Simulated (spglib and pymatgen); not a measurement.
Space group Imma (No. 74); a = 7.431 Å, b = 7.455 Å, c = 10.544 Å, α = 90.00°, β = 90.00°, γ = 90.00°

```json
[
 {"atom": "Cs", "site": "4e", "symmetry": "mm2", "x": "0.0000", "y": "0.7500", "z": "0.1257"},
 {"atom": "Ta", "site": "4b", "symmetry": "2/m..", "x": "0.0000", "y": "0.0000", "z": "0.5000"},
 {"atom": "W", "site": "4c", "symmetry": ".2/m.", "x": "0.2500", "y": "0.2500", "z": "0.2500"},
 {"atom": "O", "site": "4e", "symmetry": "mm2", "x": "0.0000", "y": "0.2500", "z": "0.1911"},
 {"atom": "O", "site": "4e", "symmetry": "mm2", "x": "0.0000", "y": "0.2500", "z": "0.5629"},
 {"atom": "O", "site": "16j", "symmetry": "1", "x": "0.3112", "y": "0.0672", "z": "0.1270"}
]
```

**Question.** Which lines does a powder of this crystal give with neutron radiation (λ = 1.5401 Å)?

**Answer.** Simulated powder pattern, neutron, λ = 1.5401 Å (kinematic, ideal powder, no thermal factors, coherent scattering alone; the 30 strongest lines at most, above 1 %, up to 2θ = 90°):

```tsv
2θ (°)	I/Imax (%)	hkl
14.53	72	(011)
14.57	91	(101)
28.05	66	(121)+(103)
28.10	36	(211)
29.31	20	(022)
29.37	22	(202)
34.03	31	(220)
37.18	26	(213)
44.61	73	(033)+(015)
44.71	81	(303)+(321)
48.85	93	(224)
48.97	26	(400)
55.03	31	(116)
55.06	22	(240)
55.11	31	(332)
57.24	33	(143)
57.38	25	(413)
62.91	32	(235)
62.95	39	(325)+(341)
68.25	24	(127)+(145)
68.28	36	(217)+(251)
68.39	21	(433)+(415)
68.46	22	(521)+(503)
71.64	28	(440)
76.66	100	(336)+(352)
76.80	34	(532)
86.50	44	(156)+(064)
86.69	29	(516)
88.40	21	(361)
88.53	22	(543)
```

Coordinates from mp-1225854 of the Materials Project (computed, not measured). (spglib and pymatgen; tolerance 0.01 Å.)
